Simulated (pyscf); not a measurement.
A first-order saddle from PySCF, ωB97X-D3(BJ)/def2-SVP:

```xyz
8

C      0.7379     0.3340     0.2967
O     -0.0963    -0.3306     2.0499
C     -0.6773    -1.2136     1.3899
O     -0.5302    -1.2727     0.1538
H      1.6565    -0.2490     0.3760
H      0.3612     0.4553    -0.7200
H      0.7287     1.2526     0.8854
H     -1.3214    -1.9529     1.9046
```
Charge 0, spin multiplicity 1.

Surface: singlet, charge 0. Lowest wavenumbers (cm⁻¹): 749i, 119, 394, 495, 850.

Task: What reaction is this the transition state of?

Result: H₃C–O–CH=O (SMILES COC=O) ⇌ H₃C–O–CH=O (SMILES COC=O), a group migration read from left to right: C–O broken and C–O formed. At CCSD(T)/def2-TZVPP + ΔMP2(QZVPP) it lies +54.6 kcal/mol from the left side and +54.6 kcal/mol from the right (each side as separated species at their lowest minima found). H₃C–O–CH=O lies 17.0 kcal/mol over its isomer H₃C–C(=O)–OH, and others may lie lower still (electronic energy, ωB97M-D3(BJ)). This is the saddle that the search found; another between the same sides may lie lower. The CCSD(T) − MP2 part came from the unnamed code, without density fitting, on the same reference.
